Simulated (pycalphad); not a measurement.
CALPHAD calculation (pycalphad, COST 507 light-alloy database (1999)), 1 atm. These are 1990s assessments: newer ones move some temperatures and phases. Phase fractions are per mole of atoms.

**Question.** Give the equilibrium state of Al-42.89Sn-0.6924Zn (wt.%) at 302 °C.

**Answer.** 
```
T = 575.00 K, P = 101325 Pa, N = 1 mol of atoms
G = -21104 J/mol, H = 8634 J/mol, S = 51.72 J/(mol K)  (SER reference)
chemical potentials (J/mol): Al -18857, Sn -33511, Zn -41522
phase             fraction      x(Al)      x(Sn)      x(Zn)
FCC_A1              0.8449     0.9965   0.000144     0.0033
LIQUID              0.1551     0.0452     0.9452     0.0096
```

**Question.** Give the equilibrium state of Al-42.89Sn-0.6924Zn (wt.%) at 102 °C.

**Answer.** 
```
T = 375.00 K, P = 101325 Pa, N = 1 mol of atoms
G = -12152 J/mol, H = 2009 J/mol, S = 37.76 J/(mol K)  (SER reference)
chemical potentials (J/mol): Al -10853, Sn -19450, Zn -19672
phase             fraction      x(Al)      x(Sn)      x(Zn)
FCC_A1              0.8530     0.9951   6.59e-07     0.0049
BCT_A5              0.1470     0.0013     0.9977   0.000902
```

FCC_A1 is fcc; BCT_A5 is bct (Sn).
